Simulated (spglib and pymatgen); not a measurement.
An unreduced description of a crystal follows.

```
Zn2SbN3
1.0
    0.00000    -5.75387     0.00000
    4.99856    -2.87694     0.00000
    0.00000     0.00000     5.40589
N Sb Zn
6 2 4
Direct
  0.99292   0.13267   0.04033
  0.32230   0.47391   0.04033
  0.98332   0.80329   0.53235
  0.66762   0.80329   0.03235
  0.32864   0.13267   0.54033
  0.65802   0.47391   0.54033
  0.00367   0.80329   0.15463
  0.64727   0.80329   0.65463
  0.99063   0.14779   0.66544
  0.66031   0.45879   0.16544
  0.33513   0.45879   0.66544
  0.31581   0.14779   0.16544
```

Q: What is the symmetry of this crystal? Give space group, standard cell and sites.

A: Orthorhombic, point group mm2, Pearson symbol oS24; the primitive cell holds 12 atoms. Sites, in one of the equivalent choices of origin:

Space group Cmc2₁ (No. 36); a = 9.9971 Å, b = 5.7539 Å, c = 5.4059 Å, α = β = γ = 90.00°

| atom | site | symmetry | x | y | z |
|---|---|---|---|---|---|
| Zn | 8b | 1 | 0.1723 | 0.1626 | 0.2056 |
| Sb | 4a | m.. | 0.0000 | 0.6782 | 0.1948 |
| N | 8b | 1 | 0.3353 | 0.3321 | 0.0805 |
| N | 4a | m.. | 0.0000 | 0.3422 | 0.0726 |

Structure: Materials Project mp-1029334, relaxed with DFT. (spglib and pymatgen; tolerance 0.01 Å.)
